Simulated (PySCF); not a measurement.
Highest harmonic wavenumber (cm⁻¹) of eight silicon and germanium compounds: PBE-D3(BJ) beside B3LYP-D3(BJ), computed with PySCF for isolated molecules in the bases named; differences from unrounded values. The eight are the first of their class met in an unordered collection, after screening for sound electronic states; none was chosen by its value. Each level has its own optimised geometry.

| molecule | basis | B3LYP-D3(BJ) | PBE-D3(BJ) | difference |
|---|---|---|---|---|
| C3H6F2Si, SMILES F[C@@H]1C([SiH3])[C@H]1F | def2-SVP | 3168 | 3092 | -76 |
| H7P3Si, SMILES P[SiH](P)P | def2-SVP | 2382 | 2326 | -56 |
| C₂H₁₀OSi₂, SMILES OCC[SiH2][SiH3] | def2-SVP | 3808 | 3696 | -112 |
| C4H13NSi, SMILES N(CC)[C@H](C)[SiH3] | def2-SVP | 3494 | 3407 | -87 |
| C2H3ClO2Si, SMILES Cl[SiH]1OC=CO1 | def2-SVP | 3269 | 3199 | -70 |
| 1,2-dihydrosiline (C5H8Si), SMILES C1=CC[SiH2]C=C1 | def2-SVP | 3171 | 3108 | -63 |
| C2H6GeSi, SMILES [SiH2]1[GeH2][CH]=C1 | def2-SVP | 3140 | 3075 | -65 |
| Si(OMe)2 (C2H6O2Si), SMILES [Si](OC)OC (connectivity only; charge and spin as stated), neutral, multiplicity 1 | def2-SVP | 3116 | 3049 | -66 |

PBE-D3(BJ) lies below B3LYP-D3(BJ) in 8 and above it in 0 of the eight; the mean signed difference is -74 and the largest -112 cm⁻¹.
